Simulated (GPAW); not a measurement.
GPAW 25.7.0, DFT, PBE, atomic orbitals dzp, PAW datasets of gpaw-data 1.0.1: Li3TeHO4 (from the phase in space group 11, mp-696949) (H2Li6O8Te2), 18 atoms. Basis and mesh were picked for this test and aren't claimed converged.

```yaml
cell: 5.53, 6.42, 6.87 Å; 90, 113.3, 90°
task: scf
mode.name: lcao
h: 0.2 Å
basis: dzp
xc: PBE
k mesh: 4×2×2
kpts.gamma: true
occupations.name: fermi-dirac
occupations.width: 0.02 eV
convergence.density (electrons an electron): 1e-05
maxiter: 150
parallel.kpt: 2
parallel.band: 1
parallel.domain: 1
parallel.sl_auto: false
parallel.augment_grids: true
mixer.method: separate (default)
convergence.energy (eV an electron): 0.0005 (default)
k-points after symmetry: 12
bands: 45
electrons: 68
coarse_grid: 24*32*32
symmetry_operations: 2
```

One run each.

All on 2 ranks. Base settings, kept where nothing else is said: mixer.beta = 0.05 (default), mixer.nmaxold = 5 (default), mixer.weight = 50 (default), mixer.backend = pulay (default). The settings tried:
- mixer.beta = 0.1, mixer.nmaxold = 3, mixer.weight = 1
- mixer.beta = 0.02, mixer.weight = 100
- mixer.beta = 0.1
- mixer.backend = fft
- mixer.beta = 0.2
- mixer.beta = 0.4, mixer.nmaxold = 8, mixer.weight = 1
- mixer.backend = broyden
- mixer.beta = 0.1, mixer.nmaxold = 1
- the base settings
- mixer.beta = 0.6, mixer.nmaxold = 8, mixer.weight = 1
- mixer.beta = 0.3, mixer.nmaxold = 3, mixer.weight = 1
- mixer.beta = 0.2, mixer.backend = broyden
- mixer.nmaxold = 16, mixer.weight = 100

Task: Name the extremes by SCF iterations: fewest, most, and any that don't converge.

Result: Fewest SCF iterations, with those close behind: mixer.beta = 0.6, mixer.nmaxold = 8, mixer.weight = 1 (11); mixer.beta = 0.4, mixer.nmaxold = 8, mixer.weight = 1 (12); mixer.beta = 0.3, mixer.nmaxold = 3, mixer.weight = 1 (14). Most among those that reach the base run's result: mixer.beta = 0.1, mixer.nmaxold = 1 (90). All converged.

```csv
setting,SCF iterations,end
"mixer.beta = 0.6, mixer.nmaxold = 8, mixer.weight = 1",11,converged
"mixer.beta = 0.4, mixer.nmaxold = 8, mixer.weight = 1",12,converged
"mixer.beta = 0.3, mixer.nmaxold = 3, mixer.weight = 1",14,converged
mixer.beta = 0.2,15,converged
"mixer.beta = 0.2, mixer.backend = broyden",16,converged
"mixer.nmaxold = 16, mixer.weight = 100",17,converged
mixer.beta = 0.1,20,converged
"mixer.beta = 0.1, mixer.nmaxold = 3, mixer.weight = 1",23,converged
mixer.backend = fft,25,converged
the base settings,27,converged
"mixer.beta = 0.02, mixer.weight = 100",29,converged
mixer.backend = broyden,32,converged
"mixer.beta = 0.1, mixer.nmaxold = 1",90,converged
```
